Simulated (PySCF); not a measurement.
**Exercise with solution: dipole moment from atomic charges**

Si(F)2(Br)(Me) (CH3BrF2Si), SMILES C[Si](F)(F)Br. Atoms are numbered in the order given.

```xyz
8

C     -1.5803    -1.6151     0.0000
Si     0.0689    -0.8044     0.0000
F      0.9274    -1.2500     1.2896
F      0.9274    -1.2500    -1.2896
Br    -0.0686     1.3947     0.0000
H     -2.1557    -1.3255     0.8922
H     -2.1557    -1.3255    -0.8922
H     -1.4627    -2.7105     0.0000
```

Coordinates come from a r2SCAN-D4/def2-SVP optimisation.

Charges (e) from PBE/def2-TZVP (PySCF):

```
atom  Mulliken     IAO
----  --------  ------
C1      -0.467  -0.785
Si2      0.720   1.481
F3      -0.264  -0.504
F4      -0.264  -0.504
Br5     -0.181  -0.238
H6       0.152   0.184
H7       0.152   0.184
H8       0.151   0.182
```

The dipole moment of the full density is 2.29 D.

### Question
What dipole moment does each set of point charges give, and which comes closer to that of the density?

### Answer

μ = Σ q r, and 1 e Å = 4.8032 D.
Mulliken: Σ q r = (-0.566, -0.230, 0.000) e Å, |μ| = 2.93 D.
IAO: Σ q r = (-0.635, 0.024, 0.000) e Å, |μ| = 3.05 D.
Mulliken comes closer in size. Point charges leave out the atoms' own dipoles (lone pairs, polarised bonds); fits to the potential absorb them, partitions of the density don't.
